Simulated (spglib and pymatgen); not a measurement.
# Sr2Rh structure problem

```
Sr2Rh
1.0
    0.00000     3.65096     3.65096
    3.65096     0.00000     3.65096
    3.65096     3.65096     0.00000
Sr Rh
2 1
Direct
  0.75000   0.75000   0.75000
  0.25000   0.25000   0.25000
  0.00000   0.00000   0.00000
```

Problem. Reduce this cell to its standard setting and name the space group.

Solution. Cubic, point group m-3m, Pearson symbol cF12; the primitive cell holds 3 atoms. Sites, in one of the equivalent choices of origin:

Space group Fm-3m (No. 225); a = 7.302 Å, b = 7.302 Å, c = 7.302 Å, α = 90.00°, β = 90.00°, γ = 90.00°

| atom | site | symmetry | x | y | z |
|---|---|---|---|---|---|
| Sr | 8c | -43m | 0.2500 | 0.2500 | 0.2500 |
| Rh | 4a | m-3m | 0.0000 | 0.0000 | 0.0000 |

The structure is the DFT-relaxed one (GGA, GGA+U or r2SCAN) of Materials Project entry mp-1063245. Analysis: spglib and pymatgen, 0.01 Å.
